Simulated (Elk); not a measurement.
Input and output of a self-consistent single point for KI (I4mm, 2 atoms in the cell) (Elk).

Level of theory: LDA (PW92), all-electron FP-LAPW, Elk's shipped species files, APW+lo basis with extra local orbitals (Elk).

The change in words: lattice scaled by 0.98. Reference geometry:
```
KI
1.0
    0.00000     3.51733     3.51733
    3.51733     0.00000     3.51733
    3.51733     3.51733     0.00000
K I
1 1
Direct
  0.00711   0.00711   0.99289
  0.50000   0.50000   0.50000
```

Reference input (self-consistent single point, DFT, LDA (PW92), all-electron FP-LAPW, Elk's shipped species files, APW+lo basis with extra local orbitals): rgkmax = 7.5; swidth = 0.00183747 Ha; ngridk = 3 3 3; gmaxvr = 16 1/bohr; nxlo = 2; lorbcnd = true; lmaxi = 3; maxscl = 100. This run's input differs from it in these lines:

```diff
@@ -28,5 +28,5 @@
 avec
-    0.0000000000    3.5173250000    3.5173250000
-    3.5173250000    0.0000000000    3.5173250000
-    3.5173250000    3.5173250000    0.0000000000
+    0.0000000000    3.4469780000    3.4469780000
+    3.4469780000    0.0000000000    3.4469780000
+    3.4469780000    3.4469780000    0.0000000000
```

Output (repeated stretches shortened):

```
│ Self-consistent loop started │
│ Loop number : 1 │
 total energy                :     -7721.90244535
│ Loop number : 2 │
 total energy                :     -7721.80532592
RMS change in Kohn-Sham potential (target) :   0.6514118638E-01 (  0.1000000000E-05)
Absolute change in total energy (target)   :   0.9711943804E-01 (  0.1000000000E-03)
│ Loop number : 3 │
 total energy                :     -7721.05588491
RMS change in Kohn-Sham potential (target) :   0.5903050081E-01 (  0.1000000000E-05)
Absolute change in total energy (target)   :   0.7737208693     (  0.1000000000E-03)
│ Loop number : 4 │
   [... lines left out ...]
Absolute change in total energy (target)   :   0.9336991970E-03 (  0.1000000000E-03)
│ Loop number : 13 │
 total energy                :     -7714.00913190
RMS change in Kohn-Sham potential (target) :   0.9622008088E-07 (  0.1000000000E-05)
Absolute change in total energy (target)   :   0.2057681459E-03 (  0.1000000000E-03)
│ Loop number : 14 │
 total energy                :     -7714.00913738
RMS change in Kohn-Sham potential (target) :   0.2826682299E-07 (  0.1000000000E-05)
Absolute change in total energy (target)   :   0.4596455801E-04 (  0.1000000000E-03)
Convergence targets achieved

│ Loop number : 15 │

Energies :
 Fermi                       :     0.572928640830E-01
 total energy                :     -7714.00913757

Density of states at Fermi energy :   0.5444239632E-07
 (states/Hartree/unit cell)

Estimated indirect band gap :   0.1389968224
 from k-point      1 to k-point      1
Estimated direct band gap   :   0.1389968224
 at k-point      1

Charges :
 core                        :    46.00000000
 valence                     :    26.00000000
 interstitial                :    3.425393555
 muffin-tins (core leakage)
  species :    1 (K)
   atom    1                 :    17.58422219     (  0.1159289909E-06)
  species :    2 (I)
   atom    1                 :    50.99038426     (  0.2056298159E-03)
 total in muffin-tins        :    68.57460644
 total calculated charge     :    72.00154792
 total charge                :    72.00000000
 error                       :   0.1547923832E-02

│ Self-consistent loop stopped │
```

The run converged in 15 iterations. The count includes the last loop, which Elk runs after its targets are met. Against the reference run the free energy falls by 11.7 meV/atom and the gap on the mesh goes from 3.638 to 3.782 eV.

The starting cell has typed, rounded lattice constants, without a prior relaxation at this level. Its lattice was rescaled by up to half a per cent. One atom was moved a little off its site on purpose. For this run, on top of that: lattice scaled by 0.98. Spin-orbit coupling is off. Values depend on the basis (sphere radii, cutoffs, local orbitals), which need not be converged.
